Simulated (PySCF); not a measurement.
Gas-phase reaction: Li2 + Br2 → Li2Br2

Computed with PySCF and rigid-rotor harmonic-oscillator thermochemistry at 1 bar. † marks an energy on the PBE0/def2-TZVP geometry and frequencies; other levels use their own. 6-31G* has spherical d functions here. All species are closed-shell singlets. Br: all electrons, no relativistic terms.

HF/def2-TZVP† gives ΔH°(298 K) = -735 kJ.

**Question.** What do r2SCAN/def2-TZVP†, HF/6-31G*, PBE/def2-SVP give?

**Answer.** r2SCAN/def2-TZVP†: -741 kJ; HF/6-31G*: -757 kJ; PBE/def2-SVP: -714 kJ. For scale, ΔH°(298 K) is -735 kJ at this level, -744 kJ at ωB97M-V/def2-TZVP†, and runs from -772 to -609 kJ over the 20 levels computed.
